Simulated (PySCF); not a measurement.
Gas-phase reaction: GaH3 + Cl2 + 2 GaCl2 = 3 GaHCl2

Energies from PySCF, thermal terms from the rigid-rotor harmonic-oscillator model, ideal gas at 1 bar. † marks an energy on the PBE0/def2-TZVP geometry and frequencies; other levels use their own. MP2 and CCSD(T) freeze the core. Open shells (unrestricted): GaCl2 (multiplicity 2); the rest are closed-shell singlets. B3LYP is the form with VWN-RPA correlation. Ga: all electrons, no relativistic terms. GaH3, GaCl2, GaHCl2: computed as isolated molecules; such fragments, hydroxides, amides, oligomers or adducts are transient or little studied in the gas. MP2 isn't extrapolated to the basis-set limit. CCSD(T) isn't extrapolated to the basis-set limit.

```csv
level,"ΔH°(298 K), kJ"
B3LYP/def2-TZVP†,-581
CCSD(T)/def2-SVP†,?
M06-2X/def2-TZVP†,-626
MP2/def2-SVP†,-684
MP2/def2-TZVPP†,?
PBE/def2-SVP,-603
PBE0/def2-QZVP†,-603
PBE0/def2-SVP†,?
LDA/def2-TZVP†,-626
ωB97X-V/def2-TZVP†,?
```

What belongs in the gaps?


- CCSD(T)/def2-SVP†, ΔH°(298 K), kJ: -660
- MP2/def2-TZVPP†, ΔH°(298 K), kJ: -664
- PBE0/def2-SVP†, ΔH°(298 K), kJ: -637
- ωB97X-V/def2-TZVP†, ΔH°(298 K), kJ: -641
